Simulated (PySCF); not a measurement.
Gas-phase reaction: SnH3Cl + 2 CH ⇌ SnHCl + C2H4

Method: PySCF energies plus ideal-gas RRHO corrections (1 bar). † marks an energy on the PBE0/def2-TZVP geometry and frequencies; other levels use their own. Open shells (unrestricted): CH (multiplicity 2, electronic degeneracy 4); the rest are closed-shell singlets. Spin-orbit splitting is ignored; it lowers the true energy and changes the entropy of CH. Sn: scalar-relativistic def2 core potential, no spin-orbit coupling. SnH3Cl, SnHCl: computed as isolated molecules; such fragments, hydroxides, amides, oligomers or adducts are transient or little studied in the gas. The harmonic model lacks anharmonicity and excited electronic states, which grow with temperature; levels with a mode under 35 cm⁻¹ are left out. Warning, spin contamination: CH (M06-2X/def2-TZVP†, PBE/def2-SVP, PBE0/def2-QZVP†).

ΔH° and ΔS° at 298 K: M06-2X/def2-TZVP† -1115 kJ, -149 J/K; PBE/def2-SVP -1187 kJ, -149 J/K; PBE0/def2-QZVP† -1130 kJ, -149 J/K.

Problem. With the heat capacities included, give log10 K (1 bar) at 500, 600, 1400, 1600, 1800 K from M06-2X/def2-TZVP†, PBE/def2-SVP, PBE0/def2-QZVP†.

Solution. 
| T (K) | M06-2X/def2-TZVP† | PBE/def2-SVP | PBE0/def2-QZVP† |
|---|---|---|---|
| 500 | 108.5 | 116.0 | 110.0 |
| 600 | 89.0 | 95.2 | 90.3 |
| 1400 | 32.9 | 35.6 | 33.5 |
| 1600 | 27.6 | 30.0 | 28.1 |
| 1800 | 23.5 | 25.6 | 24.0 |
